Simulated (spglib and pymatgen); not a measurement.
```
CELL_PARAMETERS angstrom
     -2.06286     2.65390     4.05832
      2.06286    -2.65390     4.05832
      2.06286     2.65390    -4.05832
ATOMIC_POSITIONS crystal
  Tm 0.70269 0.20269 0.50000
  Tm 0.29731 0.79731 0.50000
  Al 0.00000 0.00000 0.00000
  Ni 0.26711 0.50000 0.76711
  Ni 0.73289 0.50000 0.23289
```

### Question
Write the same structure as an XYZ file.

### Answer

```xyz
5
Lattice="-2.0629 2.6539 4.0583 2.0629 -2.6539 4.0583 2.0629 2.6539 -4.0583" Properties=species:S:1:pos:R:3 pbc="T T T"
Tm     0.0000     2.6539     1.6452
Tm     2.0629     0.0000     2.4132
Al     0.0000     0.0000     0.0000
Ni     2.0629     1.4178     0.0000
Ni     0.0000     1.2361     4.0583
```

Coordinates from mp-1069611 of the Materials Project (computed, not measured). Analysis: spglib and pymatgen, 0.01 Å.
